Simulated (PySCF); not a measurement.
Gas-phase reaction: Cu + CF → CuF + C

Energies from PySCF, thermal terms from the rigid-rotor harmonic-oscillator model, ideal gas at 1 bar. Table values come from the NASA 1993 polynomials. After a fit of one offset per element over all species, the range-separated, M06-2X, PBE0/def2-QZVP and CCSD(T)/def2-TZVPP enthalpies, where run, lie to one side of the table for CF (-15 kJ/mol): a fault of the table's entry, another state or a shared error of the levels is possible; this was not checked at source. † marks an energy on the PBE0/def2-TZVP geometry and frequencies; other levels use their own. MP2 and CCSD(T) freeze the core. 6-31G* has spherical d functions here. Open shells (unrestricted): Cu (multiplicity 2), CF (multiplicity 2, electronic degeneracy 4), C (multiplicity 3, electronic degeneracy 9); the rest are closed-shell singlets. Spin-orbit splitting is ignored; it lowers the true energy and changes the entropy of CF, C. B3LYP is the form with VWN-RPA correlation. Cu: all electrons, no relativistic terms. For this reaction the table lies outside the span of B3LYP, CCSD(T), M06-2X, MP2, PBE0, r2SCAN, ωB97M-V, ωB97X-V in their largest bases here; which side is off was not settled. MP2 isn't extrapolated to the basis-set limit; its ΔH°(298 K) is 141.0 kJ in def2-SVP and 133.2 kJ in def2-TZVPP. CCSD(T) isn't extrapolated to the basis-set limit; its ΔH°(298 K) is 149.3 kJ in def2-SVP and 143.5 kJ in def2-TZVPP. The harmonic model lacks anharmonicity and excited electronic states, which grow with temperature; levels with a mode under 35 cm⁻¹ are left out. The table's entry may be an old estimate for CF, CuF (not checked at source). Warning, large T1 diagnostic: CuF (CCSD(T)/def2-SVP†).

```csv
level,"ΔH°(298 K), kJ",minus table,"ΔG°(1000 K), kJ"
table,111.3,-,104.4
B3LYP/6-31G*,99.2,-12.1,94.6
CCSD(T)/def2-SVP†,149.3,38.0,142.0
HF/6-31G*,21.9,-89.4,15.4
M06-2X/def2-TZVP†,178.5,67.2,171.2
MP2/def2-TZVPP†,133.2,21.9,125.9
PBE/def2-TZVP†,194.1,82.8,186.8
r2SCAN/def2-TZVP†,163.3,52.0,156.0
ωB97M-V/def2-TZVP†,160.0,48.7,152.7
ωB97X-V/def2-TZVP†,159.6,48.3,152.3
```
